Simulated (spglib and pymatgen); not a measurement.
Space group Pm-3n (No. 223); a = 6.136 Å, b = 6.136 Å, c = 6.136 Å, α = 90.00°, β = 90.00°, γ = 90.00°

```csv
atom,site,symmetry,x,y,z
Hg,2a,m-3.,0.0000,0.0000,0.0000
Hg,6c,-4m.2,0.0000,0.5000,0.2500
```

**Question.** List all atoms of the conventional cell.

**Answer.** 8 atoms, in fractional coordinates:

```
atom       x       y       z
----  ------  ------  ------
Hg    0.0000  0.0000  0.0000
Hg    0.5000  0.5000  0.5000
Hg    0.0000  0.5000  0.2500
Hg    0.0000  0.5000  0.7500
Hg    0.2500  0.0000  0.5000
Hg    0.5000  0.2500  0.0000
Hg    0.5000  0.7500  0.0000
Hg    0.7500  0.0000  0.5000
```

Structure: Materials Project mp-1184657, relaxed with DFT. Worked out with spglib and pymatgen to 0.01 Å.
